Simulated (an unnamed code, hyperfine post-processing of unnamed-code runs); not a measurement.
# From spin density to shift: 7Li in LiMn2F5

A spin-polarised calculation (DFT, PBEsol+U, plane-wave PAW, default files (PAW set soft_2), collinear spin, scalar-relativistic; the unnamed code) with all Mn moments parallel (S = 2.5 each) puts a spin density ρ↑ − ρ↓ of 0.009397 e/Å³, counted along the moments, at one Li nucleus (8 Mn through links of 93 to 101° (10), 112° (2) and 145° (2)). Take g = 2, spin-only moments and Θ = 0 K (a pure Curie law); γ/2π of 7Li is 16.5483 MHz/T.

**Task.** Find the contact field, the hyperfine constant and the contact shift at 298 K and 360 K, supposing that the crystal is a paramagnet with these local moments at both.

1. A spin density ρ_s carries a moment density μB ρ_s, and the contact field is B_c = (2μ₀/3) μB ρ_s. For 1 e/Å³ that is 7.769 T, so B_c = 0.07301 T.

2. With H = A S·I summed over the ions, A = γB_c/(2πS) = 16.5483 × 0.07301 / 2.5 = 0.483 MHz.

3. In a field B0 the paramagnet reaches only a fraction of saturation, M/M_sat = g μB (S + 1) B0 / [3 k_B (T − Θ)]. At 298 K this is 5.2595e-03 per tesla, or 3.71 % at 7.05 T.

4. The shift is that fraction of B_c over B0, so B0 drops out: δ = 0.07301 × 5.2595e-03 × 10⁶ = 384 ppm at 298 K.

5. At 360 K it scales by (298 − Θ)/(360 − Θ) = 0.828, to 318 ppm.

6. The sign says that the spin at the nucleus is parallel to the Mn moments, as where half-filled orbitals delocalise onto the site. Over this level and the 2 others of the session's ladder with the same moment and an open gap (any hybrids aside), the field runs from 0.0622 to 0.0730 T. Orbital and pseudocontact parts are not included.

Measured cost of this study's runs, whether or not they are used above (unnamed code, LiMn2F5, 16 atoms, k-mesh 5×5×2), all on 4 threads of Arm Neoverse V2, shared host:

| run | level | cutoff | runs | wall time |
| --- | --- | --- | --- | --- |
| relaxation of atoms and fields at the nuclei | PBEsol+U, spin-polarised | 420 eV | 1 | 43 s |
| SCF and fields at the nuclei | PBEsol+U, spin-polarised | 420 eV | 3 | 15 to 26 s each |
| SCF and fields at the nuclei | r2SCAN+U, spin-polarised | 500 eV | 1 | 41 s |
| SCF and fields at the nuclei (altered settings) | PBEsol+U, spin-polarised | 420 eV | 2 | 18 to 28 s each |

[Hosts, paths, dates, database ids (printed as entryN), source tags and the programs' standing remarks are cut or masked in the printed files.]
